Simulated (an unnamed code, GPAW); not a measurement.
**STM contrast on C/Cd(0001)**

Aim: Tersoff-Hamann images of C/Cd(0001) at several biases.

Method: GPAW, PAW setups; slab in vacuum, in the first sound run; inputs show where later runs differ, in GPAW 26.7.0 and the unnamed code.

Report form: the programs' logs are mostly left out.

### 1. The structure

The cell holds 5 atoms: 4 Cd and 1 C. Cell: a = 2.980 Å, b = 2.980 Å, c = 27.802 Å, α = 90.0°, β = 90.0°, γ = 60.0°. Vacuum lies along c.

### 2. Relaxation

The atoms are relaxed first, since the surface dipole, and with it the work function, follows the positions of the outer layers. The lowest 2 atoms are held at bulk positions and keep their forces.

run.py reads:

```python
import json
import numpy as np
from ase import Atoms
from ase.constraints import FixAtoms
from ase.optimize import BFGS
from gpaw import GPAW, PW

slab = Atoms(
    ['Cd', 'Cd', 'Cd', 'Cd', 'C'],
    positions=[
        [2.98000, 1.72050, 9.00000],
        [0.00000, 0.00000, 11.81014],
        [2.98000, 1.72050, 14.62028],
        [0.00000, 0.00000, 17.43042],
        [1.49000, 0.86025, 18.80150]],
    cell=[[2.98, 0.0, 0.0], [1.49, 2.58076, 0.0], [0.0, 0.0, 27.8015]],
    pbc=[True, True, False])

slab.calc = GPAW(mode=PW(500), xc='PBE', kpts={'size': (12, 12, 1), 'gamma': True},
                 occupations={'name': 'fermi-dirac', 'width': 0.1}, nbands='140%',
                 convergence={'density': 0.0001}, maxiter=200,
                 poissonsolver={'dipolelayer': 'xy'},
                 symmetry={'tolerance': 1e-3, 'extra_ids': [1, 1, 0, 0, 0]}, txt='slab.txt')
result = {}
slab.set_constraint(FixAtoms([0, 1]))
path = []
opt = BFGS(slab, maxstep=0.2)
opt.attach(lambda: path.append((slab.get_potential_energy(), slab.positions.tolist(), slab.get_forces().tolist())))
result['relaxed'] = bool(opt.run(fmax=0.05, steps=30))
result['path'] = path
energy = slab.get_potential_energy()
fermi = slab.calc.get_fermi_level()
v = slab.calc.get_electrostatic_potential().mean((0, 1)) - fermi
n = slab.calc.get_pseudo_density().mean((0, 1))
L = slab.cell[2, 2]
z = np.arange(len(v)) * L / len(v)
low, high = slab.positions[:, 2].min(), slab.positions[:, 2].max()
below, above = np.interp([low - 6.8, high + 6.8], z, v)
slopes = [np.interp(x, z, np.gradient(v, z)) for x in (low - 6.8, high + 6.8)]
eps = np.array([[slab.calc.get_eigenvalues(k, s) for k in range(len(slab.calc.get_ibz_k_points()))]
                for s in range(slab.calc.get_number_of_spins())]) - fermi
top, bottom = eps[eps < 0].max(), eps[eps > 0].min()
dipole = slab.get_dipole_moment()[2]
print(f'energy {energy:.4f} eV, Fermi level {fermi:.4f} eV, dipole {dipole:.5f} e A')
print(f'potential 6.8 A off the faces, from the Fermi level: lower {below:.4f} eV, upper {above:.4f} eV')
print(f'slope of the potential there: lower {slopes[0]:.5f}, upper {slopes[1]:.5f} eV/A')
print(f'nearest levels on the mesh: {top:.4f} and {bottom:.4f} eV')
print('magnetic moment', round(slab.get_magnetic_moment(), 3))
result.update(energy=energy, fermi=fermi, dipole=dipole, below=below, above=above, slopes=slopes, edges=[top, bottom],
              z=z.tolist(), v=v.tolist(), n=n.tolist(), positions=slab.positions.tolist(),
              forces=slab.get_forces(apply_constraint=False).tolist(), moments=slab.get_magnetic_moments().tolist())
json.dump(result, open('result.json', 'w'))
```

Run with:

```console
OMP_NUM_THREADS=1 OPENBLAS_NUM_THREADS=1 python run.py
```

Wall time 8.1 min (1 thread of Intel Xeon Platinum 8488C (Sapphire Rapids), shared host); peak memory 0.28 GiB.

Relaxation path:

```tsv
step	energy less that of the first step (eV)	largest force (eV/Å)
1	0.0000	1.1694
2	-0.0347	1.0115
3	-0.1358	0.1413
4	-0.1369	0.0763
5	-0.1372	0.0894
6	-0.1378	0.0939
7	-0.1381	0.1508
8	-0.1396	0.0939
9	-0.1401	0.0481
```

The atoms that moved most (Å):

```tsv
atom	dx	dy	dz	length
C5	0.000	0.000	0.159	0.159
Cd4	0.000	0.000	-0.096	0.096
Cd3	0.000	0.000	-0.028	0.028
```

Final coordinates:

```xyz
5
Lattice="2.9800 0.0000 0.0000 1.4900 2.5808 0.0000 0.0000 0.0000 27.8015" Properties=species:S:1:pos:R:3
Cd    2.9800    1.7205    9.0000
Cd    0.0000    0.0000   11.8101
Cd    2.9800    1.7205   14.5924
Cd    0.0000    0.0000   17.3346
C     1.4900    0.8602   18.9610
```

Numbers from this step:

```yaml
dipole_along_the_normal: -0.1265 e·Å
levels_nearest_the_fermi_level_on_the_mesh: -0.02412, 0.1788 eV from the Fermi level
upper_work_function: 6.716 eV
lower_work_function: 3.751 eV
```

The electrostatic potential energy of an electron (without an applied field's), less the Fermi level, planar mean oscillates, so the rows of the table below give means over windows of 1 Å about each position, cut where the curve ends. Its maxima inside the range that stand out by 2 % of the span (Å: eV): 10.4: 1.15, 13.2: 1.02, 15.9: 0.906, 18.3: -2.22, 23.1: 6.72. Its minima: 9.0: -22.3, 11.8: -22.5, 14.6: -22.6, 17.4: -22.2, 18.9: -10.1.

The electrostatic potential energy of an electron (without an applied field's), less the Fermi level, planar mean by z; means over each step:

z (Å), electrostatic potential energy of an electron (without an applied field's), less the Fermi level, planar mean (eV) and a bar from the least value:
```
        0        4.3 ###########################
        1        3.8 ##########################
        2        3.8 ##########################
        3        3.8 ##########################
        4        3.8 ##########################
        5        3.7 ##########################
        6        3.7 ##########################
        7        3.3 ##########################
        8       -1.4 ####################
        9      -17.5 
       10       -2.0 ###################
       11       -4.7 ################
       12      -16.7 #
       13       -0.5 #####################
       14       -9.2 ##########
       15      -13.1 #####
       16       -0.1 ######################
       17      -14.4 ####
       18       -8.1 ############
       19       -5.5 ###############
       20        5.2 ############################
       21        6.7 ##############################
       22        6.7 ##############################
       23        6.7 ##############################
       24        6.7 ##############################
       25        6.7 ##############################
       26        6.7 ##############################
       27        6.7 ##############################
```

The pseudo valence density, planar mean oscillates, so the rows of the table below give means over windows of 2.7 Å about each position, cut where the curve ends. Its maxima inside the range that stand out by 2 % of the span (Å: e/Å³): 9.1: 1.49, 11.8: 1.52, 14.7: 1.48, 17.4: 1.51, 18.7: 0.408. Its minima: 10.4: 0.106, 13.1: 0.113, 16.0: 0.118, 18.3: 0.346.

Pseudo valence density, planar mean against z; means over each step:

z (Å), pseudo valence density, planar mean (e/Å³) and a bar:
```
     4.05       0.00 
     6.75       0.03 #
     9.45       0.57 ##########################
    12.15       0.57 ###########################
    14.85       0.58 ###########################
    17.55       0.65 ##############################
    20.25       0.11 #####
    22.95       0.00
```

The relaxation lowered the energy of the cell by 0.140 eV (energies extrapolated to zero smearing; the optimiser's log prints free energies). The largest force left on a free atom is 0.048 eV/Å.

### 3. Plane waves, PBE

With the geometry fixed, the planar mean of the potential gives the vacuum level on each side.

run.py, as its differences from that of step 2:

```diff
@@ -3,4 +3,3 @@
 from ase import Atoms
-from ase.constraints import FixAtoms
-from ase.optimize import BFGS
+from ase.dft.stm import STM
 from gpaw import GPAW, PW
@@ -12,5 +11,5 @@
         [0.00000, 0.00000, 11.81014],
-        [2.98000, 1.72050, 14.62028],
-        [0.00000, 0.00000, 17.43042],
-        [1.49000, 0.86025, 18.80150]],
+        [2.98000, 1.72050, 14.59243],
+        [-0.00000, 0.00000, 17.33461],
+        [1.49000, 0.86025, 18.96097]],
     cell=[[2.98, 0.0, 0.0], [1.49, 2.58076, 0.0], [0.0, 0.0, 27.8015]],
@@ -20,12 +19,6 @@
                  occupations={'name': 'fermi-dirac', 'width': 0.1}, nbands='140%',
-                 convergence={'density': 0.0001}, maxiter=200,
+                 convergence={'density': 1e-05}, maxiter=200,
                  poissonsolver={'dipolelayer': 'xy'},
-                 symmetry={'tolerance': 1e-3, 'extra_ids': [1, 1, 0, 0, 0]}, txt='slab.txt')
+                 symmetry={'tolerance': 1e-3}, txt='slab.txt')
 result = {}
-slab.set_constraint(FixAtoms([0, 1]))
-path = []
-opt = BFGS(slab, maxstep=0.2)
-opt.attach(lambda: path.append((slab.get_potential_energy(), slab.positions.tolist(), slab.get_forces().tolist())))
-result['relaxed'] = bool(opt.run(fmax=0.05, steps=30))
-result['path'] = path
 energy = slab.get_potential_energy()
@@ -51,2 +44,16 @@
               forces=slab.get_forces(apply_constraint=False).tolist(), moments=slab.get_magnetic_moments().tolist())
+
+# Images need the states of the whole zone, up to time reversal
+slab.calc = slab.calc.fixed_density(symmetry={'point_group': False}, txt='states.txt',
+                                    convergence={'bands': 'CBM+2.3'})
+stm = STM(slab)
+result['stm'] = []
+for bias in [-1.5, 2.0]:
+    height = high + 3.0
+    current = stm.get_averaged_current(bias, height)
+    x, y, h = stm.scan(bias, current)
+    i, f = divmod(height / L * stm.ldos.shape[2], 1)
+    I = abs((1 - f) * stm.ldos[:, :, int(i)] + f * stm.ldos[:, :, int(i) + 1])
+    print(f'bias {bias} V: mean current at 3.0 A {current:.4e}, corrugation {np.ptp(h):.4f} A')
+    result['stm'].append(dict(bias=bias, current=current, h=(h - high).tolist(), I=I.tolist()))
 json.dump(result, open('result.json', 'w'))
```

Wall time 2.8 min (1 thread); peak memory 0.66 GiB.

This step gave:

```yaml
dipole_along_the_normal: -0.1264 e·Å
upper_work_function: 6.715 eV
corrugation_minus_1p5: 0.2172 Å
corrugation_2: 0.1711 Å
```

The electrostatic potential energy of an electron (without an applied field's), less the Fermi level, planar mean oscillates, so the rows of the table below give means over windows of 1 Å about each position, cut where the curve ends. Its maxima inside the range that stand out by 2 % of the span (Å: eV): 10.4: 1.15, 13.2: 1.02, 15.9: 0.906, 18.3: -2.22, 23.2: 6.72. Its minima: 9.0: -22.3, 11.8: -22.5, 14.6: -22.6, 17.4: -22.2, 18.9: -10.1.

Electrostatic potential energy of an electron (without an applied field's), less the Fermi level, planar mean against z; means over each step:

```tsv
z (Å)	electrostatic potential energy of an electron (without an applied field's), less the Fermi level, planar mean (eV)
0	4.31
1	3.75
2	3.75
3	3.75
4	3.75
5	3.75
6	3.72
7	3.35
8	-1.35
9	-17.5
10	-1.96
11	-4.70
12	-16.7
13	-0.468
14	-9.19
15	-13.1
16	-0.0983
17	-14.4
18	-8.10
19	-5.54
20	5.18
21	6.65
22	6.71
23	6.72
24	6.72
25	6.72
26	6.72
27	6.69
```

The pseudo valence density, planar mean oscillates, so the rows of the table below give means over windows of 2.7 Å about each position, cut where the curve ends. Its maxima inside the range that stand out by 2 % of the span (Å: e/Å³): 9.1: 1.49, 11.8: 1.52, 14.7: 1.48, 17.4: 1.51, 18.7: 0.408. Its minima: 10.4: 0.106, 13.1: 0.113, 16.0: 0.118, 18.3: 0.346.

The pseudo valence density, planar mean by z; means over each step:

```tsv
z (Å)	pseudo valence density, planar mean (e/Å³)
4.05	2.9e-5
6.75	0.0280
9.45	0.569
12.15	0.573
14.85	0.575
17.55	0.647
20.25	0.112
22.95	4.1e-5
```

Tip height over the top atom over a1 and a2. Sample bias -1.5 V, constant current at the mean current 3.0 Å over the top atom.

Ten even steps from '_' (2.89 Å) to '@' (3.11 Å):
```
____....::--============--::....
........::::--------------::::..
::::::::::::::::::::::::::::::::
----==--------::::::::::::::----
==++++++++====--::::....::::--==
++++******++++==--::::..::::--==
++**########**++==--::::::::--==
****##%%%%%%##****==--::::::--==
++**%%%%@@@@%%%%**++==--::::--==
++**##%%@@@@@@%%##**++==--::--==
==++##%%@@@@@@@@%%##++==--::::--
--++**##%%@@@@@@%%##**++--::::::
::--++**##%%%%%%%%##**++--::....
..::==++**####%%####**++==::....
__..::--++++********++++--::..__
____..::--==++++**++++==--::..__
```
Columns: a1 from 0 to 0.938; rows upwards: a2 from 0 to 0.938.

Local density of states summed over the bias window over a1 and a2. Sample bias -1.5 V, constant height 3.0 Å over the top atom.

Values in units of 1e-5 arbitrary, 16 rows by 16 columns:
```
2.7 2.7 2.7 2.9 3.0 3.2 3.3 3.5 3.6 3.6 3.5 3.3 3.2 3.0 2.9 2.7
2.8 2.8 2.8 2.9 2.9 3.0 3.1 3.2 3.3 3.3 3.3 3.2 3.1 3.0 2.9 2.9
3.0 3.0 3.0 3.0 3.0 3.0 3.0 3.0 3.1 3.1 3.1 3.1 3.0 3.0 3.0 3.0
3.3 3.3 3.3 3.3 3.3 3.2 3.1 3.0 3.0 3.0 2.9 3.0 3.0 3.0 3.1 3.2
3.5 3.6 3.7 3.7 3.6 3.5 3.3 3.2 3.1 3.0 2.9 2.9 3.0 3.1 3.2 3.3
3.7 3.9 4.0 4.0 4.0 3.9 3.7 3.5 3.3 3.1 2.9 2.9 2.9 3.1 3.3 3.5
3.8 4.1 4.2 4.4 4.4 4.2 4.1 3.8 3.6 3.3 3.1 3.0 3.0 3.1 3.3 3.6
3.9 4.2 4.4 4.6 4.7 4.6 4.4 4.2 3.9 3.6 3.3 3.1 3.0 3.1 3.3 3.6
3.8 4.2 4.5 4.8 4.9 4.9 4.8 4.5 4.2 3.8 3.5 3.2 3.0 3.0 3.2 3.5
3.7 4.1 4.4 4.8 5.0 5.1 5.0 4.8 4.4 4.1 3.7 3.3 3.1 3.0 3.1 3.3
3.5 3.9 4.2 4.6 4.9 5.1 5.1 4.9 4.6 4.2 3.9 3.5 3.2 3.0 3.0 3.2
3.3 3.6 4.0 4.4 4.7 4.9 5.0 4.9 4.7 4.4 4.0 3.6 3.3 3.0 2.9 3.0
3.0 3.3 3.7 4.0 4.4 4.6 4.8 4.8 4.6 4.4 4.0 3.7 3.3 3.0 2.9 2.9
2.8 3.0 3.3 3.7 4.0 4.2 4.4 4.5 4.4 4.2 4.0 3.7 3.3 3.0 2.8 2.7
2.7 2.8 3.0 3.3 3.6 3.9 4.1 4.2 4.2 4.1 3.9 3.6 3.3 3.0 2.8 2.7
2.6 2.7 2.8 3.0 3.3 3.5 3.7 3.8 3.9 3.8 3.7 3.5 3.3 3.0 2.8 2.7
```
Columns: a1 from 0 to 0.938; rows upwards: a2 from 0 to 0.938.

Tip height over the top atom over a1 and a2. Sample bias 2 V, constant current at the mean current 3.0 Å over the top atom.

Ten even steps from '_' (2.92 Å) to '@' (3.10 Å):
```
____....::::----====----::::....
..........::::::::::::::::::....
::::::::::::................::::
----==----::::....______....::::
====++++====--::..________..::--
==++******++==--::..______..::--
++**########**++==::..____..::==
++**##%%%%%%##**++==::......::==
++**##%%@@@@%%##**++--::....::--
==**##%%@@@@@@%%##**==--::..::--
==++##%%@@@@@@@@%%##++==::::::::
--==**##%%@@@@@@%%##**==--::..::
::--++**##%%%%%%%%##**++--::....
..::==++**##########**++==::....
__..::--==++********++==--::..__
____..::--====++++++====--::..__
```
Columns: a1 from 0 to 0.938; rows upwards: a2 from 0 to 0.938.

Local density of states summed over the bias window over a1 and a2. Sample bias 2 V, constant height 3.0 Å over the top atom.

Values in units of 1e-5 arbitrary, 16 rows by 16 columns:
```
4.9 4.9 5.0 5.2 5.3 5.4 5.6 5.7 5.8 5.8 5.7 5.6 5.4 5.3 5.2 5.0
5.1 5.1 5.1 5.2 5.2 5.2 5.3 5.3 5.4 5.4 5.4 5.3 5.3 5.2 5.2 5.2
5.4 5.4 5.4 5.4 5.3 5.2 5.2 5.2 5.1 5.1 5.1 5.1 5.2 5.2 5.2 5.3
5.6 5.7 5.8 5.7 5.6 5.4 5.3 5.2 5.0 4.9 4.9 4.9 5.0 5.2 5.3 5.4
5.8 6.0 6.2 6.2 6.0 5.8 5.6 5.3 5.1 4.9 4.8 4.8 4.9 5.1 5.3 5.6
6.0 6.3 6.5 6.5 6.5 6.3 6.0 5.7 5.4 5.1 4.9 4.8 4.9 5.1 5.4 5.7
6.2 6.5 6.8 6.9 6.9 6.8 6.5 6.2 5.8 5.4 5.1 4.9 4.9 5.1 5.4 5.8
6.2 6.6 7.0 7.2 7.3 7.2 7.0 6.6 6.2 5.8 5.4 5.1 5.0 5.1 5.4 5.8
6.2 6.6 7.0 7.4 7.6 7.6 7.4 7.0 6.6 6.2 5.7 5.3 5.2 5.2 5.3 5.7
6.0 6.5 7.0 7.4 7.6 7.7 7.6 7.4 7.0 6.5 6.0 5.6 5.3 5.2 5.3 5.6
5.8 6.3 6.8 7.2 7.6 7.7 7.7 7.6 7.2 6.8 6.3 5.8 5.4 5.2 5.2 5.4
5.6 6.0 6.5 6.9 7.3 7.6 7.6 7.6 7.3 6.9 6.5 6.0 5.6 5.3 5.2 5.3
5.4 5.7 6.2 6.5 6.9 7.2 7.4 7.4 7.2 6.9 6.5 6.2 5.7 5.4 5.2 5.2
5.1 5.4 5.8 6.2 6.5 6.8 7.0 7.0 7.0 6.8 6.5 6.2 5.8 5.4 5.1 5.0
4.9 5.1 5.4 5.7 6.0 6.3 6.5 6.6 6.6 6.5 6.3 6.0 5.7 5.4 5.1 4.9
4.9 4.9 5.1 5.4 5.6 5.8 6.0 6.2 6.2 6.2 6.0 5.8 5.6 5.4 5.1 4.9
```
Columns: a1 from 0 to 0.938; rows upwards: a2 from 0 to 0.938.

Force by atom:

```tsv
atom	x (eV/Å)	y (eV/Å)	z (eV/Å)	size
Cd1	0.0000	0.0000	-0.0962	0.0962
Cd2	0.0000	0.0000	0.0075	0.0075
Cd3	0.0000	0.0000	0.0203	0.0203
Cd4	0.0000	0.0000	0.0476	0.0476
C5	0.0000	0.0000	0.0191	0.0191
```

The potential is flat to 1.9e-4 eV/Å where it is read, so the vacuum is wide enough.

(Part 1 of 2 ends here.)

[Logs are printed without paths, hosts, clocks, repeated set-up lines and the standing remarks that a program may print on its own settings, such as how far it seeks lower states.]

[Hosts, paths, dates, database ids (printed as entryN), source tags and the programs' standing remarks are cut or masked in the printed files.]
